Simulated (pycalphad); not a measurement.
Source of the numbers: pycalphad with the COST 507 light-alloy database (1999); pressure 1 atm. These are 1990s assessments: newer ones move some temperatures and phases. Phase fractions are per mole of atoms.

Task: Compare equilibrium and Scheil-Gulliver solidification of Al-37.72Sn-3.872Zn (wt.%).

Result: Both start at the liquidus, 875 K. In full equilibrium the last liquid goes at 485 K (range 390 K), and at 480 K the alloy holds fcc + bct (Sn). With no diffusion in the solid (Scheil-Gulliver, steps of 2 K) the liquid lasts to an invariant point at 471 K (range 404 K), where the last 0.10 of it freezes; the solid then holds fcc 0.86, bct (Sn) 0.13, hcp (Zn) 0.01.

| last step ahead of the change, T (K) | liquid left there | liquid composition there (wt.%) | solids forming below it |
|---|---|---|---|
| 875 | 1.00 | 37.7 Sn, 3.9 Zn | fcc |
| 480 | 0.14 | 93.9 Sn, 5.7 Zn | bct (Sn) + fcc |
| 471 | 0.10 | 91.8 Sn, 7.9 Zn | bct (Sn) + fcc + hcp (Zn) |
Solids once formed stay as they are in this model, so peritectic reactions do not proceed; the changes are located to one step.
